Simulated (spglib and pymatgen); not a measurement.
Space group C2 (No. 5); a = 6.6073 Å, b = 8.2224 Å, c = 4.5660 Å, α = γ = 90.00°, β = 103.77°

```csv
atom,site,symmetry,x,y,z
Li,2a,2,0.0000,0.7507,0.0000
Fe,2a,2,0.0000,0.1264,0.0000
P,4c,1,0.2074,0.4604,0.4100
O,4c,1,0.1675,0.2952,0.2550
O,4c,1,0.1281,0.9446,0.2902
O,4c,1,0.2471,0.5957,0.1975
O,2b,2,0.5000,0.0258,0.5000
```

### Question
How many optical modes are there at Γ, of which symmetry, and which show in IR and Raman spectra?

### Answer
Point group 2, 11 atoms in the primitive cell, 33 modes. Γ = 15A + 18B. Acoustic: A + 2B. IR active: 14A + 16B. Raman active: 14A + 16B. Silent: none. (Labels as in phonopy's character tables, standard setting.)

The structure is the DFT-relaxed one (GGA, GGA+U or r2SCAN) of Materials Project entry mp-26181. Worked out with spglib and pymatgen to 0.01 Å.
